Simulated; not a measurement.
The size of the site moment on Co in a series of structures.

Cell A: a slab of Co (hcp, P6₃/mmc) cut along (0001), 6 atoms, hexagonal cell of 2.49 Å (5.4 Å²), symmetry P-3m1 within 0.02 Å, 10.0 Å thick under 16 Å of vacuum, in-plane vectors held at the crystal's; planes from bottom to top: Co × 6; all atoms within 0.5 Å of the crystal's sites, in a cell too small to show a reconstruction, k-point mesh 21×21×1.
```
Co
1.0
    2.49334     0.00000     0.00000
    1.24667     2.15930     0.00000
    0.00000     0.00000    26.06969
Co
6
Direct
  0.66667   0.66667   0.30803
  0.00000   0.00000   0.38312
  0.66667   0.66667   0.46174
  0.00000   0.00000   0.53826
  0.66667   0.66667   0.61688
  0.00000   0.00000   0.69197
```

Cell B: a slab of Co (hcp, P6₃/mmc) cut along (0001), 10 atoms, hexagonal cell of 2.49 Å (5.4 Å²), symmetry P-3m1 within 0.02 Å, 18.1 Å thick under 16 Å of vacuum, in-plane vectors held at the crystal's; planes from bottom to top: Co × 10; all atoms within 0.5 Å of the crystal's sites, in a cell too small to show a reconstruction, k-point mesh 21×21×1.
```xyz
10
Lattice="2.4933 0.0000 0.0000 1.2467 2.1593 0.0000 0.0000 0.0000 34.1254" Properties=species:S:1:pos:R:3 pbc="T T T"
Co     2.4933     1.4395     8.0214
Co     0.0000     0.0000     9.9806
Co     2.4933     1.4395    12.0256
Co     0.0000     0.0000    14.0313
Co     2.4933     1.4395    16.0564
Co     0.0000     0.0000    18.0690
Co     2.4933     1.4395    20.0941
Co     0.0000     0.0000    22.0999
Co     2.4933     1.4395    24.1449
Co     0.0000     0.0000    26.1040
```

All numbers come from an electronic-structure code, plane waves with PAW, its PAW set soft_1, cutoff 420 eV, 500 eV for r2SCAN. The structures are at rest with PBE, within the held lattices; other levels are single points on them. Neutral cells; Fermi-Dirac smearing of at most 0.10 eV in the solids, energies taken to zero width. The lattices are those relaxed with PBE, so at other levels the solids can be strained, which adds to the spread. Cells are local rest points, mostly with their start's symmetry. Spin states are those reached from the starting moments, not proven ground states. No correction for cell size. A dispersion term ran beside these levels; it doesn't touch the electrons. Spin density integrated in a sphere around each atom; mean over the atoms, with the range where they differ.

**Question.** Give the size of the site moment on Co (μB) at the level PBE, cell by cell.

**Answer.** 
```
cell                  PBE
----  -------------------
A     1.73 (1.69 to 1.78)
B     1.71 (1.68 to 1.78)
```

With PBE the value differs by no more than 0.02 μB between the cells.

**Question.** And at the other levels?

**Answer.** 
```tsv
system	r2SCAN
A	1.93 (1.90 to 1.98)
B	1.91 (1.90 to 1.98)
```

With r2SCAN the value differs by no more than 0.02 μB between the cells.
